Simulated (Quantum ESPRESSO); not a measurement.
Output of a Quantum ESPRESSO run (abridged):

```
     Message from routine setup:
     using ibrav=0 with symmetry is DISCOURAGED, use correct ibrav instead
     G-vector sticks info
     --------------------
     sticks:   dense  smooth     PW     G-vecs:    dense   smooth      PW
     Sum        2569    2063    619                55281    39533    6439

     bravais-lattice index     =            0
     lattice parameter (alat)  =      19.8905  a.u.
     unit-cell volume          =    1156.6708 (a.u.)^3
     number of atoms/cell      =            5
     number of atomic types    =            2
     number of electrons       =        48.00
     number of Kohn-Sham states=           29
     kinetic-energy cutoff     =      40.0000  Ry
     charge density cutoff     =     200.0000  Ry
     scf convergence threshold =      1.0E-10
     mixing beta               =       0.3000
     number of iterations used =            8  plain     mixing
     Exchange-correlation= SLA  PW   PBE  PBE
                           (   1   4   3   4   0   0   0)

     crystal axes: (cart. coord. in units of alat)
               a(1) = (   0.977893  -0.209105   0.000000 )
               a(2) = (   0.977893   0.209105   0.000000 )
               a(3) = (   0.933180   0.000000   0.359410 )

     reciprocal axes: (cart. coord. in units 2 pi/alat)
               b(1) = (  0.511303 -2.391144 -1.327560 )
               b(2) = (  0.511303  2.391144 -1.327560 )
               b(3) = ( -0.000000  0.000000  2.782340 )

     ./bi_pbe_v1.uspp.F.UPF
     Pseudo is Ultrasoft + core correction, Zval = 15.0
     Using radial grid of  899 points,  6 beta functions with:
     Q(r) pseudized with  6 coefficients,  rinner =    1.000   1.000   1.000
                                                       1.000   1.000

     ./te_pbe_v1.uspp.F.UPF
     Pseudo is Ultrasoft + core correction, Zval =  6.0
     Using radial grid of  891 points,  5 beta functions with:
     Q(r) pseudized with  6 coefficients,  rinner =    1.800   1.800   1.800
                                                       1.800   1.800

     atomic species   valence    mass     pseudopotential
     Bi               15.00   208.98040     Bi( 1.00)
     Te                6.00   127.60000     Te( 1.00)

      2 Sym. Ops. (no inversion) found

   Cartesian axes

     site n.     atom                  positions (alat units)
         1        Bi     tau(   1) = (   1.1603013   0.0000000   0.1443504  )
         2        Bi     tau(   2) = (   1.7333798   0.0000000   0.2156458  )
         3        Te     tau(   3) = (   0.0000000   0.0000000   0.0000000  )
         4        Te     tau(   4) = (   0.6066829   0.0000000   0.0754760  )
         5        Te     tau(   5) = (   2.2822834   0.0000000   0.2839337  )

     number of k points=    10  Fermi-Dirac smearing, width (Ry)=  0.0007
                       cart. coord. in units 2pi/alat
        k(    1) = (   0.0000000   0.0000000   0.0000000), wk =   0.0740741
        k(    2) = (  -0.0000000   0.0000000   0.9274467), wk =   0.1481481
        k(    3) = (   0.1704344   0.7970480  -0.4425200), wk =   0.2962963
   [... 7 lines left out ...]

     Dense  grid:    55281 G-vectors     FFT dimensions: (  90,  90,  90)

     Smooth grid:    39533 G-vectors     FFT dimensions: (  81,  81,  81)

     Initial potential from superposition of free atoms

     starting charge      45.9993, renormalised to      48.0000

     negative rho (up, down):  8.626E-02 0.000E+00

     Self-consistent Calculation

     iteration #  1     ecut=    40.00 Ry     beta= 0.30
     Davidson diagonalization with overlap
     ethr =  1.00E-02,  avg # of iterations =  2.6

     negative rho (up, down):  8.312E-02 0.000E+00

     total energy              =    -450.05118553 Ry
     estimated scf accuracy    <       0.93413695 Ry

     iteration #  2     ecut=    40.00 Ry     beta= 0.30
     Davidson diagonalization with overlap
     ethr =  1.95E-03,  avg # of iterations =  2.2

     negative rho (up, down):  8.233E-02 0.000E+00

     total energy              =    -450.08669824 Ry
     estimated scf accuracy    <       0.25362557 Ry

     iteration #  3     ecut=    40.00 Ry     beta= 0.30
     Davidson diagonalization with overlap
     ethr =  5.28E-04,  avg # of iterations =  2.2

     negative rho (up, down):  8.244E-02 0.000E+00

     total energy              =    -450.10144060 Ry
     estimated scf accuracy    <       0.21055877 Ry

   [... 10 blocks of this kind left out ...]

     iteration # 14     ecut=    40.00 Ry     beta= 0.30
     Davidson diagonalization with overlap
     ethr =  1.04E-11,  avg # of iterations =  3.7

     negative rho (up, down):  8.351E-02 0.000E+00

     total energy              =    -450.12473409 Ry
     estimated scf accuracy    <          3.5E-09 Ry

     iteration # 15     ecut=    40.00 Ry     beta= 0.30
     Davidson diagonalization with overlap
     ethr =  7.24E-12,  avg # of iterations =  2.1

     negative rho (up, down):  8.351E-02 0.000E+00

     End of self-consistent calculation

          k = 0.0000 0.0000 0.0000 (  4947 PWs)   bands (ev):

   -15.6825 -15.6825 -15.6718 -15.6682 -15.6682 -15.6351 -15.6351 -15.6236
   -15.6201 -15.6201  -5.7333  -5.0856  -3.7500  -1.3426  -0.9096   5.2436
     5.4763   5.7610   5.7610   5.8844   5.8844   6.7058   6.7058   7.5331
     7.8336   8.2177   8.2177   9.4638   9.6623

          k =-0.0000 0.0000 0.9274 (  4938 PWs)   bands (ev):

   -15.6881 -15.6749 -15.6733 -15.6669 -15.6651 -15.6399 -15.6265 -15.6254
   -15.6199 -15.6171  -4.8073  -4.3590  -3.2041  -2.3935  -1.7122   2.9761
     3.9224   4.1929   4.6132   4.9423   5.0371   6.1643   6.6368   6.9231
     8.3763   8.8562   9.3658  10.2051  10.6392

   [... 8 blocks of this kind left out ...]

     the Fermi energy is     7.6833 ev

!    total energy              =    -450.12473409 Ry
     estimated scf accuracy    <          9.5E-11 Ry
     smearing contrib. (-TS)   =      -0.00000000 Ry
     internal energy E=F+TS    =    -450.12473409 Ry

     The total energy is F=E-TS. E is the sum of the following terms:
     one-electron contribution =    -144.78981108 Ry
     hartree contribution      =      97.16333744 Ry
     xc contribution           =    -172.53481050 Ry
     ewald contribution        =    -229.96344995 Ry

     convergence has been achieved in  15 iterations

     negative rho (up, down):  8.351E-02 0.000E+00

     Forces acting on atoms (cartesian axes, Ry/au):

     atom    1 type  1   force =    -0.01231106    0.00000000   -0.00153166
     atom    2 type  1   force =     0.00451502    0.00000000    0.00056146
     atom    3 type  2   force =     0.00144793    0.00000000    0.00018023
     atom    4 type  2   force =     0.00347998    0.00000000    0.00043294
     atom    5 type  2   force =     0.00286812    0.00000000    0.00035703

     Total force =     0.014050     Total SCF correction =     0.000029

     negative rho (up, down):  8.351E-02 0.000E+00
          total   stress  (Ry/bohr**3)                   (kbar)     P=       13.29
   0.00003746   0.00000000  -0.00000994            5.51        0.00       -1.46
   0.00000000   0.00011737   0.00000000            0.00       17.27        0.00
  -0.00000994   0.00000000   0.00011613           -1.46        0.00       17.08

   JOB DONE.
```

Reconstruct the input of this run.

Other spellings and defaults could give the same log, and not every line can be read from it. The input that was run (DFT, PBE, plane waves, GBRV 1.5 ultrasoft (PBE) pseudopotentials):

```fortran
&control
  calculation = 'scf',
  prefix = 'run',
  outdir = './tmp',
  pseudo_dir = './',
  tprnfor = .true.,
  tstress = .true.,
/
&system
  ibrav = 0,
  nat = 5,
  ntyp = 2,
  ecutwfc = 40,
  ecutrho = 200,
  occupations = 'smearing',
  smearing = 'fd',
  degauss = 0.000734986,
/
&electrons
  conv_thr = 1.0d-10,
  mixing_beta = 0.3,
/
ATOMIC_SPECIES
Bi   208.9804  bi_pbe_v1.uspp.F.UPF
Te   127.6000  te_pbe_v1.uspp.F.UPF
CELL_PARAMETERS angstrom
  10.29288988    -2.20094990     0.00000008
  10.29288988     2.20094990     0.00000008
   9.82225619     0.00000000     3.78299430
ATOMIC_POSITIONS angstrom
Bi   12.21284029    0.00000000    1.51937163
Bi   18.24482156    0.00000000    2.26979668
Te    0.00000000    0.00000000    0.00000000
Te    6.38568755    0.00000000    0.79442884
Te   24.02234839    0.00000000    2.98856563
K_POINTS automatic
3 3 3  0 0 0
```

The starting cell has typed, rounded lattice constants, without a prior relaxation at this level. Its lattice was rescaled by up to half a per cent. One atom was moved a little off its site on purpose.
